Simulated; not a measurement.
H4Si2, SMILES `[SiH2]=[SiH2]` (charge 0, multiplicity 1).

All values below come from LC-ωPBE/cc-pVTZ // B3LYP-D3(BJ)/def2-TZVP.

Input for the program:
```yaml
crystal:
  periodic: [false, false, false]
  atoms:
    - { symbol: Si, position_ang: [-1.067366, 0.002683, 0.164503] }
    - { symbol: Si, position_ang: [1.067367, -0.002684, -0.164487] }
    - { symbol: H, position_ang: [-1.84591, -1.219007, -0.132878] }
    - { symbol: H, position_ang: [-1.834372, 1.239544, -0.098114] }
    - { symbol: H, position_ang: [1.834371, -1.239548, 0.098107] }
    - { symbol: H, position_ang: [1.845909, 1.219012, 0.132867] }
basis:
  gaussian: { orbitals: cc-pVTZ }
hamiltonian:
  xc: lc_wpbe
```

Output:

```
Functional definition: LC-wPBE
790 factors; their error is unknown
288 factors; integrals over basis functions are off by at most 2.3e-5 eV
mean field evaluation 1: about -15813.2749 eV, gradient 8.3e0 eV
mean field evaluation 2: about -15813.6461 eV, gradient 2.1e0 eV
mean field evaluation 4: about -15813.6794 eV, gradient 1.1e-1 eV
mean field evaluation 8: about -15813.6379 eV, gradient 2.3e-2 eV
mean field evaluation 16: about -15813.6379 eV, gradient 1.6e-5 eV
mean field -15813.63788186 eV, -581.1404732896 hartree, gradient 1.6e-5 eV, S^2 0.000000; 0 other end points of the search recorded, 0 dependent functions left out
reference -15813.63788187 eV, -581.1404732899 hartree; 16, 16 occupied and 108, 108 virtual orbitals, 790 factors
Total energy: -15813.63788187 eV, -581.1404732899 hartree
```
